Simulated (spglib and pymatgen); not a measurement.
BaRh₂: a form to analyse

Data:

```cif
data_Ba2Rh4
_chemical_formula_sum 'Ba2 Rh4'
_space_group_name_H-M_alt 'P 1'
_space_group_IT_number 1
_cell_length_a 5.59662
_cell_length_b 5.59662
_cell_length_c 5.59662
_cell_angle_alpha 60.000
_cell_angle_beta 60.000
_cell_angle_gamma 60.000
loop_
_space_group_symop_operation_xyz
  'x, y, z'
loop_
_atom_site_label
_atom_site_type_symbol
_atom_site_fract_x
_atom_site_fract_y
_atom_site_fract_z
_atom_site_occupancy
Ba1 Ba 0.00000 0.00000 0.00000 1
Ba2 Ba 0.25000 0.25000 0.25000 1
Rh1 Rh 0.62500 0.62500 0.12500 1
Rh2 Rh 0.62500 0.12500 0.62500 1
Rh3 Rh 0.62500 0.62500 0.62500 1
Rh4 Rh 0.12500 0.62500 0.62500 1
```

Question: Find the space group, the conventional cell and the occupied Wyckoff positions.

Answer: Cubic, point group m-3m, Pearson symbol cF24, cubic Laves (MgCu2 type) structure; the primitive cell holds 6 atoms. Sites, in one of the equivalent choices of origin:

Space group Fd-3m, origin choice 1 (No. 227); a = 7.9148 Å, b = 7.9148 Å, c = 7.9148 Å, α = 90.00°, β = 90.00°, γ = 90.00°

| atom | site | symmetry | x | y | z |
|---|---|---|---|---|---|
| Ba | 8b | -43m | 0.5000 | 0.5000 | 0.5000 |
| Rh | 16c | .-3m | 0.1250 | 0.1250 | 0.1250 |

The structure is the DFT-relaxed one (GGA, GGA+U or r2SCAN) of Materials Project entry mp-568430. Analysis: spglib and pymatgen, 0.01 Å.
